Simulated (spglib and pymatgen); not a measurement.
## SrPr2Mn3O9 structure problem

Space group C2/c (No. 15); a = 9.623 Å, b = 5.602 Å, c = 13.446 Å, α = γ = 90.00°, β = 90.36°

```csv
atom,site,symmetry,x,y,z
Sr,4e,2,0.0000,0.5068,0.2500
Pr,8f,1,0.1662,0.0058,0.5840
Mn,8f,1,0.1669,0.0022,0.3329
Mn,4b,-1,0.0000,0.5000,0.0000
O,8f,1,0.1182,0.2653,0.4280
O,8f,1,0.4479,0.2733,0.0867
O,8f,1,0.2728,0.2503,0.2595
O,8f,1,0.1685,0.4243,0.0802
O,4e,2,0.0000,0.0580,0.2500
```

Question: List the spots of the zero-order Laue zone for the beam along [1 -1 0].

Answer: one of each Friedel pair, out to 0.64 1/Å (kinematic intensities, thin crystal, no double diffraction; above 0.5 % of the strongest):

```
hkl     g (1/Å)  d (Å)  I (%)
------  -------  -----  -----
002       0.149  6.723    1.0
110       0.207  4.841    0.9
1 1 -2    0.254  3.934    4.3
112       0.255  3.923    0.7
114       0.363  2.757     73
2 2 -1    0.420  2.384    1.0
222       0.440  2.275     26
006       0.446  2.241     32
1 1 -6    0.491  2.036    0.6
2 2 -4    0.508  1.967    100
225       0.557  1.796    0.7
117       0.561  1.784    0.6
008       0.595  1.681    0.5
330       0.620  1.614     35
1 1 -8    0.629  1.589     25
332       0.638  1.568    0.5
```

The structure is the DFT-relaxed one (GGA, GGA+U or r2SCAN) of Materials Project entry mp-1218264. Worked out with spglib and pymatgen to 0.01 Å.
